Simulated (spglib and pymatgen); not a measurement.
S: orthorhombic, a = 4.8107 Å, b = 9.2691 Å, c = 14.9089 Å, α = 90.00°, β = 90.00°, γ = 90.00°.

Q: Give the spacings of the planes (3 1 -2) and (3 -2 2) and the angle between them.

A: d(3 1 -2) = 1.546 Å, d(3 -2 2) = 1.485 Å, angle between normals 37.1°; both lie in the zone [-2 -12 -9].

Q: Compute d for (1 -1 1) and (3 -1 -2) and their interplanar angle.

A: d(1 -1 1) = 4.105 Å, d(3 -1 -2) = 1.546 Å, angle between normals 32.9°; both lie in the zone [352].

Q: Give the spacings of the planes (103) and (-1 3 0) and the angle between them.

A: d(103) = 3.457 Å, d(-1 3 0) = 2.600 Å, angle between normals 112.8°; both lie in the zone [-3 -1 1].

The structure is the DFT-relaxed one (GGA, GGA+U or r2SCAN) of Materials Project entry mp-558014. By spglib and pymatgen, symprec 0.01 Å.
